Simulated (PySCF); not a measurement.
Gas-phase reaction: 3 BF₃.H₂O + B₃O₃F₃ = 6 BF₂OH

Method: PySCF energies (xtb for GFN2) plus ideal-gas RRHO corrections (1 bar). † marks an energy on the PBE0/def2-TZVP geometry and frequencies; other levels use their own. CCSD(T) freezes the core. All species are closed-shell singlets. B3LYP is the form with VWN-RPA correlation. Adducts (BF₃.H₂O) have no counterpoise correction, and HF, PBE, BLYP, B3LYP and PBE0 lack dispersion. BF₃.H₂O, BF₂OH: computed as isolated molecules; such fragments, hydroxides, amides, oligomers or adducts are transient or little studied in the gas. CCSD(T) isn't extrapolated to the basis-set limit.

```csv
level,"ΔH°(298 K), kJ"
B3LYP/def2-TZVP†,-17
CCSD(T)/def2-SVP†,59
GFN2-xTB,40
PBE/def2-TZVP†,?
r2SCAN/def2-TZVP†,?
LDA/def2-TZVP†,108
ωB97M-V/def2-TZVP†,?
```

Question: What belongs in the gaps?

Answer: 
- PBE/def2-TZVP†, ΔH°(298 K), kJ: 4
- r2SCAN/def2-TZVP†, ΔH°(298 K), kJ: 38
- ωB97M-V/def2-TZVP†, ΔH°(298 K), kJ: 41
